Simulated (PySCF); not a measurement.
Gas-phase reaction: Cl₂ + H₂ ⇌ 2 HCl

Method: PySCF energies plus ideal-gas RRHO corrections (1 bar). Table values come from the NASA 1993 polynomials. † marks an energy on the PBE0/def2-TZVP geometry and frequencies; other levels use their own. MP2 and CCSD(T) freeze the core. All species are closed-shell singlets. B3LYP is the form with VWN-RPA correlation. MP2 isn't extrapolated to the basis-set limit; its ΔH°(298 K) is -219.8 kJ in def2-SVP and -199.9 kJ in def2-TZVPP. CCSD(T) isn't extrapolated to the basis-set limit; its ΔH°(298 K) is -212.2 kJ in def2-SVP and -195.7 kJ in def2-TZVPP. The harmonic model lacks anharmonicity and excited electronic states, which grow with temperature; levels with a mode under 35 cm⁻¹ are left out.

```
level                ΔH°(298 K), kJ  minus table  ΔG°(2500 K), kJ
-------------------  --------------  -----------  ---------------
table                        -184.6            -           -218.7
B3LYP/def2-TZVP†             -175.3          9.3           -211.2
BLYP/def2-TZVP†              -163.2         21.4           -199.0
CCSD(T)/def2-SVP†            -212.2        -27.6           -248.0
CCSD(T)/def2-TZVPP†          -195.7        -11.1           -231.5
M06-2X/def2-TZVP†            -172.9         11.7           -208.7
MP2/def2-SVP†                -219.8        -35.2           -255.6
MP2/def2-TZVPP†              -199.9        -15.3           -235.7
PBE/def2-SVP                 -181.1          3.5           -212.6
ωB97M-V/def2-TZVP†           -179.7          4.9           -215.5
```
